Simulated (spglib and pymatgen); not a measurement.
**Mn3SnC in Pm-3m**

Space group Pm-3m (No. 221); a = 3.8935 Å, b = 3.8935 Å, c = 3.8935 Å, α = 90.00°, β = 90.00°, γ = 90.00°

| atom | site | symmetry | x | y | z |
|---|---|---|---|---|---|
| Mn | 3c | 4/mm.m | 0.0000 | 0.5000 | 0.5000 |
| Sn | 1a | m-3m | 0.0000 | 0.0000 | 0.0000 |
| C | 1b | m-3m | 0.5000 | 0.5000 | 0.5000 |

In a 2×2×2 supercell of the conventional cell, repeated periodically, the Sn atom at (0.0000, 0.0000, 0.0000) of the first cell is removed; no atom relaxes.

### Question
What space group results, and how do the sites split?

### Answer
Cubic, point group m-3m (order 48, from 48), Pearson symbol cP39. Sites in one of the equivalent settings:

Space group Pm-3m (No. 221); a = b = c = 7.7869 Å, α = β = γ = 90.00°

| atom | site | symmetry | x | y | z |
|---|---|---|---|---|---|
| Mn | 12i | m.m2 | 0.0000 | 0.2500 | 0.2500 |
| Mn | 12j | m.m2 | 0.2500 | 0.2500 | 0.5000 |
| Sn | 3d | 4/mm.m | 0.0000 | 0.0000 | 0.5000 |
| Sn | 3c | 4/mm.m | 0.0000 | 0.5000 | 0.5000 |
| Sn | 1b | m-3m | 0.5000 | 0.5000 | 0.5000 |
| C | 8g | .3m | 0.2500 | 0.2500 | 0.2500 |

Coordinates from mp-20860 of the Materials Project (computed, not measured). Analysis: spglib and pymatgen, 0.01 Å.
